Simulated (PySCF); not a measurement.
Br4Ge, charge +1, doublet, geometry from GFN2-xTB (a state made from the parent by changing its charge; the spin is typed, not shown lowest); HF/STO-3G run with PySCF.

Here is a job for PySCF.
```python
from pyscf import gto, scf

mol = gto.Mole()
mol.atom = '''
    Br    2.059001   -0.882795    0.834188
    Ge   -0.000000    0.000000    0.000000
    Br   -1.145454   -1.689534   -1.244223
    Br   -1.365273    0.704236    1.831601
    Br    0.451726    1.868093   -1.421567
'''
mol.basis = 'sto-3g'
mol.charge = 1
mol.spin = 1
mol.verbose = 4
mol.build()

mf = scf.UHF(mol)
mf.kernel()
mo_i, mo_e, stable_i, stable_e = mf.stability(internal=True, external=True, return_status=True, nroots=6, tol=1e-6)
print('internally stable:', stable_i, ' externally stable:', stable_e)
if not stable_i:
    umf = mf.copy()
    umf.scf_summary = {}
    umf.kernel(umf.make_rdm1(mo_i, mf.mo_occ))
mf.analyze()
```

What the program printed (banner, timings and long lists left out):

```
PySCF version 2.14.0

[INPUT] verbose = 4
[INPUT] num. atoms = 5
[INPUT] num. electrons = 171
[INPUT] charge = 1
[INPUT] spin (= nelec alpha-beta = 2S) = 1
[INPUT] symmetry False subgroup None
[INPUT] Mole.unit = angstrom
[INPUT] Symbol           X                Y                Z      unit          X                Y                Z       unit  Magmom
[...]
nuclear repulsion = 1988.04772019458
number of shells = 40
number of NR pGTOs = 270
number of NR cGTOs = 90
basis = sto-3g
ecp = {}

******** <class 'pyscf.scf.uhf.UHF'> ********
method = UHF
initial guess = minao
damping factor = 0
level_shift factor = 0
DIIS = <class 'pyscf.scf.diis.CDIIS'>
diis_start_cycle = 1
diis_space = 8
diis_damp = 0
SCF conv_tol = 1e-09
SCF conv_tol_grad = None
SCF max_cycles = 50
direct_scf = True
direct_scf_tol = 1e-13
number electrons alpha = 86  beta = 85
Set gradient conv threshold to 3.16228e-05
init E= -12212.3183412287

cycle= 1 E= -12230.242678279  delta_E= -17.9  |g|= 0.244  |ddm|= 2.24
cycle= 2 E= -12230.2796351625  delta_E= -0.037  |g|= 0.0497  |ddm|= 0.447
cycle= 3 E= -12230.2832931855  delta_E= -0.00366  |g|= 0.0194  |ddm|= 0.162
cycle= 4 E= -12230.2848879152  delta_E= -0.00159  |g|= 0.0159  |ddm|= 0.0973
cycle= 5 E= -12230.2865491744  delta_E= -0.00166  |g|= 0.0182  |ddm|= 0.097
cycle= 6 E= -12230.281853146  delta_E= 0.0047  |g|= 0.00383  |ddm|= 0.49
cycle= 7 E= -12230.2819562348  delta_E= -0.000103  |g|= 0.00405  |ddm|= 0.0493
cycle= 8 E= -12230.2820556848  delta_E= -9.95e-05  |g|= 0.00461  |ddm|= 0.0266
cycle= 9 E= -12230.2820284858  delta_E= 2.72e-05  |g|= 0.0044  |ddm|= 0.00839
cycle= 10 E= -12230.2818805897  delta_E= 0.000148  |g|= 0.00231  |ddm|= 0.067
cycle= 11 E= -12230.2819280864  delta_E= -4.75e-05  |g|= 0.00232  |ddm|= 0.0278
cycle= 12 E= -12230.2819164579  delta_E= 1.16e-05  |g|= 0.00224  |ddm|= 0.00634
cycle= 13 E= -12230.2818806916  delta_E= 3.58e-05  |g|= 0.00142  |ddm|= 0.0375
cycle= 14 E= -12230.2818976761  delta_E= -1.7e-05  |g|= 0.00127  |ddm|= 0.0174
cycle= 15 E= -12230.2819107119  delta_E= -1.3e-05  |g|= 0.0012  |ddm|= 0.012
cycle= 16 E= -12230.281926976  delta_E= -1.63e-05  |g|= 0.0012  |ddm|= 0.0122
cycle= 17 E= -12230.2819030905  delta_E= 2.39e-05  |g|= 0.00118  |ddm|= 0.0176
cycle= 18 E= -12230.2818398977  delta_E= 6.32e-05  |g|= 0.00112  |ddm|= 0.049
cycle= 19 E= -12230.2817295439  delta_E= 0.00011  |g|= 0.00095  |ddm|= 0.106
cycle= 20 E= -12230.2816887509  delta_E= 4.08e-05  |g|= 0.000856  |ddm|= 0.0537
cycle= 21 E= -12230.2816882548  delta_E= 4.96e-07  |g|= 0.000827  |ddm|= 0.0104
cycle= 22 E= -12230.2816740745  delta_E= 1.42e-05  |g|= 0.00101  |ddm|= 0.0319
cycle= 23 E= -12230.2816807859  delta_E= -6.71e-06  |g|= 0.000795  |ddm|= 0.0109
cycle= 24 E= -12230.2816618781  delta_E= 1.89e-05  |g|= 0.000925  |ddm|= 0.0261
cycle= 25 E= -12230.2816460162  delta_E= 1.59e-05  |g|= 0.000797  |ddm|= 0.0248
cycle= 26 E= -12230.2816188176  delta_E= 2.72e-05  |g|= 0.00066  |ddm|= 0.0553
cycle= 27 E= -12230.2816170393  delta_E= 1.78e-06  |g|= 0.00069  |ddm|= 0.00987
cycle= 28 E= -12230.2816204607  delta_E= -3.42e-06  |g|= 0.000661  |ddm|= 0.0152
cycle= 29 E= -12230.2816183143  delta_E= 2.15e-06  |g|= 0.000635  |ddm|= 0.00804
cycle= 30 E= -12230.2816080384  delta_E= 1.03e-05  |g|= 0.000584  |ddm|= 0.043
cycle= 31 E= -12230.2816038742  delta_E= 4.16e-06  |g|= 0.000519  |ddm|= 0.0257
cycle= 32 E= -12230.2816001357  delta_E= 3.74e-06  |g|= 0.000464  |ddm|= 0.0297
cycle= 33 E= -12230.2815997097  delta_E= 4.26e-07  |g|= 0.000465  |ddm|= 0.00467
cycle= 34 E= -12230.2815989303  delta_E= 7.79e-07  |g|= 0.00046  |ddm|= 0.00928
cycle= 35 E= -12230.2815997264  delta_E= -7.96e-07  |g|= 0.000449  |ddm|= 0.0105
cycle= 36 E= -12230.2815992279  delta_E= 4.98e-07  |g|= 0.000468  |ddm|= 0.00388
cycle= 37 E= -12230.2815985168  delta_E= 7.11e-07  |g|= 0.000344  |ddm|= 0.00993
cycle= 38 E= -12230.2815996666  delta_E= -1.15e-06  |g|= 0.000316  |ddm|= 0.0177
cycle= 39 E= -12230.281598496  delta_E= 1.17e-06  |g|= 0.000273  |ddm|= 0.00793
[...]
SCF not converged.
<class 'pyscf.scf.uhf.UHF'> wavefunction has an internal instability
<class 'pyscf.scf.uhf.UHF'> wavefunction has an real -> complex instability
<class 'pyscf.scf.uhf.UHF'> wavefunction has an UHF/UKS -> GHF/GKS instability
internally stable: False  externally stable: False
converged SCF energy = -12230.3095423077  <S^2> = 0.82662846  2S+1 = 2.0752142
Total Energy =                      -12230.281598796420440
[...]
spin_pop of  0 Br 2px       0.00000
spin_pop of  0 Br 2py       0.00000
spin_pop of  0 Br 2pz       0.00000
spin_pop of  0 Br 3px       0.00002
spin_pop of  0 Br 3py       0.00001
spin_pop of  0 Br 3pz       0.00007
spin_pop of  0 Br 4px       0.05881
spin_pop of  0 Br 4py       0.02265
spin_pop of  0 Br 4pz       0.18398
spin_pop of  0 Br 3dxy     -0.00000
spin_pop of  0 Br 3dyz     -0.00000
spin_pop of  0 Br 3dz^2    -0.00000
spin_pop of  0 Br 3dxz     -0.00000
spin_pop of  0 Br 3dx2-y2   -0.00000
spin_pop of  1 Ge 1s       -0.00000
spin_pop of  1 Ge 2s       -0.00000
spin_pop of  1 Ge 3s        0.00000
spin_pop of  1 Ge 4s       -0.01294
spin_pop of  1 Ge 2px      -0.00000
spin_pop of  1 Ge 2py      -0.00000
spin_pop of  1 Ge 2pz      -0.00000
spin_pop of  1 Ge 3px      -0.00001
spin_pop of  1 Ge 3py      -0.00001
spin_pop of  1 Ge 3pz      -0.00001
spin_pop of  1 Ge 4px      -0.02131
spin_pop of  1 Ge 4py      -0.01557
spin_pop of  1 Ge 4pz      -0.02147
spin_pop of  1 Ge 3dxy     -0.00005
spin_pop of  1 Ge 3dyz     -0.00007
spin_pop of  1 Ge 3dz^2    -0.00000
spin_pop of  1 Ge 3dxz      0.00001
spin_pop of  1 Ge 3dx2-y2   -0.00003
spin_pop of  2 Br 1s        0.00000
spin_pop of  2 Br 2s       -0.00000
spin_pop of  2 Br 3s        0.00004
spin_pop of  2 Br 4s        0.00096
spin_pop of  2 Br 2px       0.00000
spin_pop of  2 Br 2py       0.00000
spin_pop of  2 Br 2pz       0.00000
spin_pop of  2 Br 3px       0.00002
spin_pop of  2 Br 3py       0.00001
spin_pop of  2 Br 3pz       0.00006
spin_pop of  2 Br 4px       0.06329
spin_pop of  2 Br 4py       0.02468
spin_pop of  2 Br 4pz       0.18137
spin_pop of  2 Br 3dxy     -0.00000
spin_pop of  2 Br 3dyz     -0.00000
spin_pop of  2 Br 3dz^2    -0.00000
spin_pop of  2 Br 3dxz     -0.00000
spin_pop of  2 Br 3dx2-y2   -0.00000
spin_pop of  3 Br 1s        0.00000
spin_pop of  3 Br 2s       -0.00000
spin_pop of  3 Br 3s        0.00004
spin_pop of  3 Br 4s        0.00096
spin_pop of  3 Br 2px       0.00000
spin_pop of  3 Br 2py       0.00000
spin_pop of  3 Br 2pz       0.00000
spin_pop of  3 Br 3px       0.00006
spin_pop of  3 Br 3py       0.00000
spin_pop of  3 Br 3pz       0.00003
spin_pop of  3 Br 4px       0.17756
spin_pop of  3 Br 4py       0.01453
spin_pop of  3 Br 4pz       0.07581
spin_pop of  3 Br 3dxy     -0.00000
spin_pop of  3 Br 3dyz     -0.00000
spin_pop of  3 Br 3dz^2    -0.00000
spin_pop of  3 Br 3dxz     -0.00000
spin_pop of  3 Br 3dx2-y2   -0.00000
spin_pop of  4 Br 1s        0.00000
spin_pop of  4 Br 2s       -0.00000
spin_pop of  4 Br 3s        0.00003
spin_pop of  4 Br 4s        0.00095
spin_pop of  4 Br 2px       0.00000
spin_pop of  4 Br 2py       0.00000
spin_pop of  4 Br 2pz       0.00000
spin_pop of  4 Br 3px       0.00006
spin_pop of  4 Br 3py       0.00000
spin_pop of  4 Br 3pz       0.00003
spin_pop of  4 Br 4px       0.16916
spin_pop of  4 Br 4py       0.01432
spin_pop of  4 Br 4pz       0.08097
spin_pop of  4 Br 3dxy     -0.00000
spin_pop of  4 Br 3dyz     -0.00000
spin_pop of  4 Br 3dz^2    -0.00000
spin_pop of  4 Br 3dxz     -0.00000
spin_pop of  4 Br 3dx2-y2   -0.00000
 ** Mulliken Spin Density (per atom)  **
spin density of  0 Br =      0.26653
spin density of  1 Ge =     -0.07147
spin density of  2 Br =      0.27043
spin density of  3 Br =      0.26898
spin density of  4 Br =      0.26552
 ** Mulliken pop alpha/beta on meta-lowdin orthogonal AOs **
 ** Mulliken pop       alpha | beta **
In total            86.00000 | 85.00000
 ** Mulliken atomic charges   ( Nelec_alpha | Nelec_beta ) **
charge of  0Br =      0.11286  (    17.57684     17.31031 )
charge of  1Ge =      0.54633  (    15.69110     15.76257 )
charge of  2Br =      0.11469  (    17.57787     17.30744 )
charge of  3Br =      0.11389  (    17.57755     17.30856 )
charge of  4Br =      0.11223  (    17.57665     17.31112 )

WARN: System has nonzero charge 1; the dipole moment is origin-dependent.
Location of origin: [0. 0. 0.]

Dipole moment(X, Y, Z, Debye): -0.02396, -0.01980,  0.00320
```

Convergence was not reached.
